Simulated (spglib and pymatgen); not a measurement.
Y2(Ga3Rh)3: a form to analyse

An unreduced description of a crystal follows.

```cif
data_Ga18Rh6Y4
_chemical_formula_sum 'Ga18 Rh6 Y4'
_space_group_name_H-M_alt 'P 1'
_space_group_IT_number 1
_cell_length_a 16.04717
_cell_length_b 12.08709
_cell_length_c 9.49574
_cell_angle_alpha 141.777
_cell_angle_beta 53.719
_cell_angle_gamma 153.670
loop_
_space_group_symop_operation_xyz
  'x, y, z'
loop_
_atom_site_label
_atom_site_type_symbol
_atom_site_fract_x
_atom_site_fract_y
_atom_site_fract_z
_atom_site_occupancy
Ga1 Ga 0.10701 0.20080 0.35603 1
Ga2 Ga 0.77019 0.52716 0.86439 1
Ga3 Ga 0.43942 0.53348 0.84413 1
Ga4 Ga 0.10233 0.52716 0.18707 1
Ga5 Ga 0.43915 0.20080 0.36907 1
Ga6 Ga 0.76992 0.19448 0.67463 1
Ga7 Ga 0.97631 0.60726 0.56578 1
Ga8 Ga 0.23303 0.12070 0.32250 1
Ga9 Ga 0.64970 0.74628 0.53141 1
Ga10 Ga 0.76992 0.19448 0.04415 1
Ga11 Ga 0.10233 0.52716 0.53225 1
Ga12 Ga 0.44194 0.74628 0.73917 1
Ga13 Ga 0.77019 0.52716 0.51921 1
Ga14 Ga 0.10701 0.20080 0.70121 1
Ga15 Ga 0.43915 0.20080 0.02389 1
Ga16 Ga 0.55964 0.98168 0.35687 1
Ga17 Ga 0.43942 0.53348 0.21365 1
Ga18 Ga 0.76740 0.98168 0.14911 1
Rh1 Rh 0.77617 0.86398 0.77264 1
Rh2 Rh 0.77617 0.86398 0.27264 1
Rh3 Rh 0.10467 0.86398 0.94414 1
Rh4 Rh 0.10467 0.86398 0.44414 1
Rh5 Rh 0.43317 0.86398 0.61564 1
Rh6 Rh 0.43317 0.86398 0.11564 1
Y1 Y 0.77384 0.53106 0.19205 1
Y2 Y 0.43550 0.19690 0.69623 1
Y3 Y 0.10676 0.19690 0.02497 1
Y4 Y 0.10258 0.53106 0.86331 1
```

Problem. What is the symmetry of this crystal? Give space group, standard cell and sites.

Solution. Orthorhombic, point group mmm, Pearson symbol oS56; the primitive cell holds 28 atoms. Sites, in one of the equivalent choices of origin:

Space group Cmcm (No. 63); a = 12.936 Å, b = 7.508 Å, c = 9.496 Å, α = β = γ = 90.00°

```tsv
atom	site	symmetry	x	y	z
Y	8g	..m	0.1644	0.3335	0.2500
Ga	8f	m..	0.0000	0.1653	0.0652
Ga	8g	..m	0.1039	0.0589	0.7500
Ga	16h	1	0.3339	0.1684	0.0774
Ga	4c	m2m	0.0000	0.6284	0.2500
Rh	4b	2/m..	0.0000	0.5000	0.0000
Rh	8e	2..	0.1715	0.0000	0.0000
```

Coordinates from mp-1207775 of the Materials Project (computed, not measured). Worked out with spglib and pymatgen to 0.01 Å.
